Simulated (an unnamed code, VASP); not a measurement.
# KI: VASP beside the unnamed code

One calculation is typed for both programs; each brings its own data sets and cutoff. How far apart do they land?

Calculated with the unnamed code; plane waves, with VASP 6.6.1 beside it; single point at PBEsol.

### 1. The starting structure

Symmetry: Fm-3m, No. 225, cubic system. Conventional cell: a = 7.066 Å, b = 7.066 Å, c = 7.066 Å, α = 90.00°, β = 90.00°, γ = 90.00°. I has 6 K at 3.53 Å nearest. K has 6 I at 3.53 Å nearest. Farther neighbours and most contacts between anions are not listed.

### 2. VASP: single point, PBEsol

With cell and atoms fixed, the geometry can't cause a difference; cores, projectors, grids and the points listed under the comparison can.

Lines of VASP's logs that name or quote its potential files are left out.

Input file INCAR:

```
SYSTEM = KI
PREC = Accurate
ENCUT = 400
EDIFF = 1E-05
NELM = 100
ISMEAR = 0
SIGMA = 0.05
LREAL = .FALSE.
ALGO = Normal
GGA = PS
NBANDS = 14
LORBIT = 11
LWAVE = .FALSE.
LCHARG = .FALSE.
KPAR = 4
```

Input file POSCAR:

```
KI
1.0
    0.0000000000      3.5327750000      3.5327750000
    3.5327750000      0.0000000000      3.5327750000
    3.5327750000      3.5327750000      0.0000000000
I K
1 1
Direct
    0.5000000000      0.5000000000      0.5000000000
    0.0000000000      0.0000000000      0.0000000000
```

Input file KPOINTS:

```
Automatic mesh
0
Gamma
6 6 6
0 0 0
```

PAW data sets: I and K_sv (PBE family, release 64).

On the command line:

```bash
mpirun -np 4 vasp_std
```

Numbers of over 12 decimals in the logs are rounded to 6 here.

The log of the run:

```text
[banner, memory and clock lines left out]
running    4 mpi-ranks, on    1 nodes
 distrk:  each k-point on    1 cores,    4 groups
 distr:  one band on    1 cores,    1 groups

 POSCAR found type information on POSCAR I K
 POSCAR found :  2 types and       2 ions
|                                                                             |
|               ----> ADVICE to this user running VASP <----                  |
|                                                                             |
|     You enforced a specific xc type in the INCAR file but a different       |
|     [... a line on the potential file left out ...]
|     I HOPE YOU KNOW WHAT YOU ARE DOING!                                     |
|                                                                             |

 LDA part: xc-table for (Slater+PW92), standard interpolation
 POSCAR, INCAR and KPOINTS ok, starting setup
 FFT: planning ... GRIDC
 FFT: planning ... GRID_SOFT
 FFT: planning ... GRID
 WAVECAR not read
 entering main loop
       N       E                     dE             d eps       ncg     rms          rms(c)
DAV:   1     0.722092099398E+02    0.72209E+02   -0.56972E+03   448   0.792E+02
DAV:   2    -0.147559922442E+01   -0.73685E+02   -0.70640E+02   550   0.197E+02
DAV:   3    -0.570351110265E+01   -0.42279E+01   -0.42118E+01   646   0.423E+01
DAV:   4    -0.589774238840E+01   -0.19423E+00   -0.19419E+00   670   0.809E+00
DAV:   5    -0.590042608357E+01   -0.26837E-02   -0.26836E-02   644   0.794E-01    0.295E+00
DAV:   6    -0.581755550750E+01    0.82871E-01   -0.98960E-02   526   0.210E+00    0.212E+00
DAV:   7    -0.581037161400E+01    0.71839E-02   -0.11295E-01   562   0.183E+00    0.858E-01
DAV:   8    -0.581457587768E+01   -0.42043E-02   -0.13800E-02   498   0.881E-01    0.224E-01
DAV:   9    -0.581446370149E+01    0.11218E-03   -0.64108E-04   626   0.154E-01    0.794E-02
DAV:  10    -0.581475098992E+01   -0.28729E-03   -0.36047E-04   460   0.104E-01    0.617E-02
DAV:  11    -0.581475593192E+01   -0.49420E-05   -0.44702E-05   550   0.371E-02
   1 F= -.58147559E+01 E0= -.58147559E+01  d E =-.110379E-16
```

Hardware: 4 MPI ranks of Intel Xeon Platinum 8259CL at 2.50GHz (Skylake/Cascade Lake), shared host.

From OUTCAR (step 2):

```text
ion  position               nearest neighbor table
   1  0.500  0.500  0.500-   2 3.53   2 3.53   2 3.53   2 3.53   2 3.53   2 3.53
   2  0.000  0.000  0.000-   1 3.53   1 3.53   1 3.53   1 3.53   1 3.53   1 3.53

  LATTYP: Found a face centered cubic cell.
 ALAT       =     7.0655500000

 Subroutine GETGRP returns: Found 48 space group operations
 (whereof 48 operations were pure point group operations)

The static configuration has the point symmetry O_h .

 Found     16 irreducible k-points:

   k-points           NKPTS =     16   k-points in BZ     NKDIM =     16   number of bands    NBANDS=     14

   dimension x,y,z NGX =    36 NGY =   36 NGZ =   36
   dimension x,y,z NGXF=    72 NGYF=   72 NGZF=   72

   ENCUT  =  400.0 eV  29.40 Ry    5.42 a.u.   8.15  8.15  8.15*2*pi/ulx,y,z

   NELECT =      16.0000    total number of electrons

 k-points in reciprocal lattice and weights: Automatic mesh
   0.00000000  0.00000000  0.00000000       0.005
   0.16666667  0.00000000  0.00000000       0.037
   0.33333333  0.00000000  0.00000000       0.037
   0.50000000  0.00000000  0.00000000       0.019
   0.16666667  0.16666667  0.00000000       0.028
   0.33333333  0.16666667  0.00000000       0.111
   0.50000000  0.16666667  0.00000000       0.111
  -0.33333333  0.16666667  0.00000000       0.111
  -0.16666667  0.16666667  0.00000000       0.056
[...]
-0.33333333  0.33333333  0.16666667       0.111
  -0.33333333  0.50000000  0.16666667       0.056

 average (electrostatic) potential at core
       1 -94.0767       2 -36.0417

 E-fermi :  -0.2294

 k-point     1 :       0.0000    0.0000    0.0000
  band No.  band energies     occupation
    ...
      4     -12.3862      2.00000
      5     -11.0460      2.00000
      6      -0.5087      2.00000
      7      -0.5087      2.00000
      8      -0.5087      2.00000
      9       3.3037      0.00000
     10       5.9196      0.00000
     11       5.9196      0.00000
     12       5.9196      0.00000
     13       6.6603      0.00000
    ...

 k-point     2 :       0.1667    0.0000    0.0000
  band No.  band energies     occupation
    ...
      4     -12.3868      2.00000
      5     -10.9684      2.00000
      6      -0.9403      2.00000
      7      -0.6010      2.00000
      8      -0.6010      2.00000
      9       3.9369      0.00000
     10       5.8220      0.00000
     11       6.2127      0.00000
     12       6.2127      0.00000
     13       6.9776      0.00000
    ...

 k-point     3 :       0.3333    0.0000    0.0000
  band No.  band energies     occupation
    ...
      4     -12.3880      2.00000
      5     -10.8226      2.00000
      6      -1.5906      2.00000
      7      -0.7717      2.00000
      8      -0.7717      2.00000
      9       4.7039      0.00000
     10       6.4082      0.00000
     11       6.9196      0.00000
     12       6.9196      0.00000
     13       7.8128      0.00000
    ...

  Total       -0.1433234     -0.1433234     -0.1433234     -0.0000000     -0.0000000      0.0000000
  in kB       -2.6040535     -2.6040535     -2.6040535     -0.0000000     -0.0000000      0.0000000
  external PRESSURE =      -2.6040535 kB  Pullay stress =       0.0000000 kB

  energy-cutoff  :      400.00
  volume of cell :       88.18
      direct lattice vectors                 reciprocal lattice vectors
     0.000000000  3.532775000  3.532775000    -0.141531799  0.141531799  0.141531799
     3.532775000  0.000000000  3.532775000     0.141531799 -0.141531799  0.141531799
     3.532775000  3.532775000  0.000000000     0.141531799  0.141531799 -0.141531799

 POSITION                                       TOTAL-FORCE (eV/Angst)
 -----------------------------------------------------------------------------------
      3.53277      3.53277      3.53277        -0.000000      0.000000     -0.000000
      0.00000      0.00000      0.00000         0.000000     -0.000000      0.000000
 -----------------------------------------------------------------------------------
    total drift:                                0.000000      0.000000      0.000000

  FREE ENERGIE OF THE ION-ELECTRON SYSTEM (eV)
  ---------------------------------------------------
  free  energy   TOTEN  =        -5.8147559319 eV

  energy  without entropy=       -5.8147559319  energy(sigma->0) =       -5.81475593

 total charge
# of ion       s       p       d       tot
------------------------------------------
    1        1.491   2.840   0.001   4.332
    2        1.956   5.563   0.023   7.542
--------------------------------------------------
tot          3.447   8.403   0.024  11.875

[... 3 further parts left out ...]
```

The run ends at a pressure of -0.26 GPa.

### 3. The unnamed code: single point, PBEsol

The unnamed code runs on its default PAW (the set named soft_2) files.

The same cell, functional, mesh and smearing now go to the unnamed code, which takes its cutoff from its data sets.

Input file input.yaml:

```yaml
crystal:
  lattice:
    - [0.0, 3.532775, 3.532775]
    - [3.532775, 0.0, 3.532775]
    - [3.532775, 3.532775, 0.0]
  atoms:
    - { symbol: I, position: [0.5, 0.5, 0.5] }
    - { symbol: K, position: [0.0, 0.0, 0.0] }
hamiltonian:
  xc: pbesol
  pseudopotentials: { kind: paw }
kpoints:
  mp_grid: { grid: [6, 6, 6] }
scf:
  occupations: { method: gaussian, width: 0.05 }
  n_extra_bands: 4
output:
  forces: true
  stress: true
  eigenvalues: true
```

On the command line:

```bash
dft run input.yaml --threads 2 --pin off --max-ram 4608MiB --backend cpu --events-out ev --progress --plain --runs-dir out
```

The log of the run:

```text
scf.n_extra_bands = 4 over 13 filled bands (N_el = 26.0): the run solves 17 bands
Engine: dft, x86_64-unknown-linux-gnu
Pseudopotentials: kind: paw
Pseudopotential: I, paw, valence charge 17, recommended cutoff 420 eV (normal), I.paw
Pseudopotential: K, paw, valence charge 9, recommended cutoff 420 eV (normal), K.paw
Functional definition: PBEsol
  exchange = pbesol_x
  correlation = pbesol_c
Crystal: 2 atoms, lattice volume = 88.182 Å³
Basis set: ecut = 420 eV, 1759 PW (Γ), exchange–correlation on 72×72×72 points (8 copies of the dense FFT grid, shifted against one another)
Bands: 17, of which v1, the nominal top of the filled ones, is band 13 counted from 1 (12 counted from 0)
Symmetry: 48 space group operations
Space group: Fm-3m (ITA 225), of the structure as read, at distance tolerance 4.5e-5 Å
k-points: 16 of 216
Non-local potential: I, projectors of the file, l = 0: 2, l = 1: 2, l = 2: 2, l = 3: 2
Non-local potential: K, projectors of the file, l = 0: 3, l = 1: 2, l = 2: 2
PAW form: soft (Blöchl's): semilocal exchange-correlation on the pseudo side does not see the compensation charge
PAW frozen core: I, regenerated for the run's functional, and the local potential with it (the file was generated under x = pbe(κ = 0.804, μ = 0.219515), c = pbe(β = 0.066725))
PAW frozen core: K, regenerated for the run's functional, and the local potential with it (the file was generated under x = pbe(κ = 0.804, μ = 0.219515), c = pbe(β = 0.066725))
PAW one-centre angular grid: I, 590 points (default); XC on 64 Gauss nodes
PAW one-centre angular grid: K, 110 points (default); XC on 64 Gauss nodes
Initial density: superposition of atomic densities (neutral atoms: chi_scale 0, normalization atom), corrected by the library's trained network
Initial wavefunctions: pseudopotential atomic-orbital guess
Functional: x = pbesol(κ = 0.804, μ = 0.123457), c = pbesol(β = 0.046)
SCF iter   1: F=—  HF=-8951.254776 eV  |F-HF|=—  |Δ(HF+E_count)|=         —  Δρ=1.79e-3  dr2=1.96e-3  ethr=1.77e-3  ⟨swp⟩=6.9  Hψ=1578  notcnv=0
preconditioner: auto → none  [insulator: Δε(μ)=3.813 eV  Ē_g=13.612 eV  σ=0.050 eV  W_gap=1.00  n_scr=14 (ndim 8)  ℏωp=14.8 eV  f_vac=0.139  D(μ)=0.00/eV (n_scr^D=0)  ε∞_Penn≈2.2]
SCF iter   2: F=—  HF=-8951.253226 eV  |F-HF|=—  |Δ(HF+E_count)|=   1.55e-3  Δρ=8.30e-4  dr2=3.72e-4  ethr=7.53e-6  ⟨swp⟩=2.0  Hψ=622  notcnv=0
SCF iter   3: F=—  HF=-8951.253271 eV  |F-HF|=—  |Δ(HF+E_count)|=   4.55e-5  Δρ=3.12e-4  dr2=1.37e-4  ethr=1.43e-6  ⟨swp⟩=2.0  Hψ=480  notcnv=0
SCF iter   4: F=—  HF=-8951.253207 eV  |F-HF|=—  |Δ(HF+E_count)|=   6.45e-5  Δρ=1.10e-4  dr2=5.95e-6  ethr=5.26e-7  ⟨swp⟩=2.0  Hψ=480  notcnv=0
SCF iter   5: F=—  HF=-8951.253208 eV  |F-HF|=—  |Δ(HF+E_count)|=   1.36e-6  Δρ=1.84e-5  dr2=4.28e-7  ethr=2.29e-8  ⟨swp⟩=2.0  Hψ=480  notcnv=0
SCF iter   6: F=-8951.253208 eV  HF=-8951.253208 eV  |F-HF|=1.54e-9  |Δ(HF+E_count)|=   1.41e-7  Δρ=1.85e-6  dr2=2.97e-9  ethr=3.85e-10  ⟨swp⟩=7.0  Hψ=1276  notcnv=0
SCF 1 converged in 6 iterations: F = -8951.253208 eV  dr2 = 2.97e-9
  greatest PAW one-centre occupation: 0.999 electrons in one spin orbital (limit 2), on the I atom at site 0 (counted from 0), in its partial waves of l = 2
SCF converged after 6 iterations
Free energy (F): -8951.253208 eV
Harris-Foulkes:  -8951.253208 eV  (|F-HF|=1.54e-9)
Internal energy: -8951.253208 eV  (E = F + TS)
E sigma→0 (E₀):  -8951.253208 eV
Fermi energy:    4.080443 eV
--- Per-component energies (eV) ---
  E_band       = -522.933639
  E_kinetic    = 442.906262
  E_local      = -2832.431281  (includes V_loc(G=0)·N_el)
  E_nonlocal   = -74.613955
  E_hartree    = 1340.539408
  E_xc         = -260.499325
  E_vxc        = -291.909113  (∫ρ·V_xc dr)
  E_paw        = -5499.242002  (= ΣΔE_a)
  E_vpaw       = -447.966870  (= ΣTr[D̂ρ^β])
  E_aug_tail   = 0.000014  (compensation charges beyond the density's cutoff)
  E_ewald      = -2068.432357
  E_core_change = 0.520027  (= ΣΔE_core)
  E_smearing   = -0.000000  (= −TS)
  E_closure    = -0.000000  (closes the sum)
  Σ components = -8951.253208   (vs F -8951.253208, Δ=0.00e0)
--- Forces (eV/Å), atoms counted from 1 ---
  atom   1  I      0.00000000    -0.00000000     0.00000000
  atom   2  K     -0.00000000     0.00000000    -0.00000000
  max |Σ_I F_I| component: 4.25e-29 eV/Å
--- Stress (GPa, compression-positive) ---
       -0.285479       0.000000       0.000000
        0.000000      -0.285479       0.000000
        0.000000      -0.000000      -0.285479
  P = ⅓ Tr σ = -0.2855 GPa (-2.855 kbar)
--- Band table (eV; the first three rows and the last of 16) ---
  k-point 0: bands = [... 9 lower, -8.3714, 2.1709, 2.1709, 2.1709, 5.9893, 8.6130, 8.6130, 8.6130]
  k-point 1: bands = [... 9 lower, -8.2939, 1.7406, 2.0787, 2.0787, 6.6217, 8.5136, 8.9054, 8.9054]
  k-point 2: bands = [... 9 lower, -8.1484, 1.0920, 1.9081, 1.9081, 7.3908, 9.0941, 9.6120, 9.6120]
  k-point 15: bands = [... 9 lower, -8.1795, 1.2825, 1.5977, 1.6173, 7.7445, 8.4925, 9.4813, 10.4122]
```

Wall time 0.88 s (2 threads of AMD EPYC 7B13 (Zen 3), shared host); peak memory 0.4 GiB.

The column dr2 measures how far the density is from self-consistency, as an energy; F and HF (Harris–Foulkes) agree once it is small.

The run ends at a pressure of -0.29 GPa.

### 4. Differences

Known differences besides the PAW data sets themselves: the data sets hold 26 valence electrons in the unnamed code (default PAW (the set named soft_2) files) and 16 in VASP; the cutoff is 420 eV in the unnamed code and 400 eV in VASP; the unnamed code makes its cores anew for this functional, VASP keeps those of its PBE data sets; VASP leaves aspherical gradient terms in its spheres out (LASPH is not set), the unnamed code keeps them. Total energies have different zeros and are not compared.

The two programs side by side:

| quantity | unnamed code | VASP | difference |
| --- | --- | --- | --- |
| pressure (GPa) | -0.29 | -0.26 | -0.03 |
| gap on the k mesh (eV) | 3.818 | 3.812 | +0.006 |

The unnamed code's pressure holds a Pulay correction of 0.01 GPa; VASP's holds none.

### 5. What came out

```yaml
difference_in_gap_on_the_k_mesh_single_point_pbesol: 0.0060 eV
```

**Reading.** The difference in gap on the k mesh is 0.0060 eV (single point, PBEsol), within the 0.08 eV picked in this series as the mark of a large difference. Differences of this kind measure data sets and numerical settings, not the functional's error against experiment.

[Lines on the potential files, build, host, timing and source positions are cut from VASP's logs without a mark.]

[Logs are printed without paths, hosts, clocks, repeated set-up lines and the standing remarks that a program may print on its own settings, such as how far it seeks lower states.]

[Hosts, paths, dates, database ids (printed as entryN), source tags and the programs' standing remarks are cut or masked in the printed files.]
